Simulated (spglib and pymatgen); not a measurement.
**LaAsO4 structure problem**

```
CELL_PARAMETERS angstrom
     -2.59749     2.59749     5.92171
      2.59749    -2.59749     5.92171
      2.59749     2.59749    -5.92171
ATOMIC_POSITIONS crystal
  La 0.75000 0.25000 0.50000
  La 0.00000 0.00000 0.00000
  As 0.25000 0.75000 0.50000
  As 0.50000 0.50000 0.00000
  O  0.30384 0.91734 0.87504
  O  0.66734 0.29230 0.11350
  O  0.04230 0.42880 0.12496
  O  0.17880 0.55384 0.88650
  O  0.44616 0.33266 0.62496
  O  0.08266 0.95770 0.38650
  O  0.70770 0.82120 0.37504
  O  0.57120 0.69616 0.61350
```

Compute the reciprocal basis b1, b2, b3 (a_i·b_j = 2π δ_ij).

rows in 1/Å:
```
0.0000  1.2095  0.5305
1.2095  0.0000  0.5305
1.2095  1.2095  0.0000
```

Zone volume 1.552 Å⁻³.

Reduce the Γ-centred 6×6×6 Monkhorst–Pack mesh by symmetry and time reversal: how many points are left?

36 of 216.

Coordinates from mp-1095309 of the Materials Project (computed, not measured). Worked out with spglib and pymatgen to 0.01 Å.
